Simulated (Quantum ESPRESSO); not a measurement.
```yaml
crystal:
  lattice:
    - [0.00000, 4.59772, 4.46115]
    - [4.59772, 0.00000, 4.46115]
    - [4.59772, 4.59772, 0.00000]
  atoms:
    - { symbol: K, position: [0.75000, 0.75000, 0.75000] }
    - { symbol: K, position: [0.25000, 0.25000, 0.25000] }
    - { symbol: Tl, position: [0.50000, 0.50000, 0.50000] }
    - { symbol: Ga, position: [0.00000, 0.00000, 0.00000] }
    - { symbol: F, position: [0.78925, 0.21075, 0.21075] }
    - { symbol: F, position: [0.21075, 0.78925, 0.78925] }
    - { symbol: F, position: [0.21075, 0.78925, 0.21075] }
    - { symbol: F, position: [0.78925, 0.21075, 0.78925] }
    - { symbol: F, position: [0.21376, 0.21376, 0.78624] }
    - { symbol: F, position: [0.78624, 0.78624, 0.21376] }
```
The cell was made here from a computed Materials Project entry: strained by -2 % along the cube axis and by +1 % across it, atoms relaxed (PBE without dispersion, pw.x of a modified build of Quantum ESPRESSO, symmetry kept). The parent is K2TlGaF6 in Fm-3m; whether this form has been observed was not checked. Stability against distortions was not tested.

A lattice sum over point charges, one formal value an element (K +1, Tl +1, Ga +3, F -1), with no Sternheimer factor, costs far less than a self-consistent run. Taken along the main axis of each site's self-consistent tensor, it gives:

```json
[
 {"site": "Tl (atom 3)", "V along that axis, point charges (a.u.)": "-0.004"},
 {"site": "Ga (atom 4)", "V along that axis, point charges (a.u.)": "-0.004"},
 {"site": "F1 (atoms 5, 6, 7, 8)", "V along that axis, point charges (a.u.)": "0.102"},
 {"site": "F2 (atoms 9, 10)", "V along that axis, point charges (a.u.)": "0.111"}
]
```

Question: How do the values of PBE PAW (JTH datasets; density from pw.x of Quantum ESPRESSO, gradients reconstructed from it by a script) compare?

Answer: 
```csv
site,"Vzz, PAW (a.u.)",PAW over point charges
Tl,-0.419,110
Ga,-0.137,32
F1,0.925,9.1
F2,0.960,8.6
```
  Cores are frozen. Against all-electron runs on small test molecules, this scheme's |Vzz| missed by −8 % on Ga, −6 to +4 % (−29 % in KF) on F. Tl had no test against all-electron runs. Spin–orbit coupling is left out, a limit on Tl.
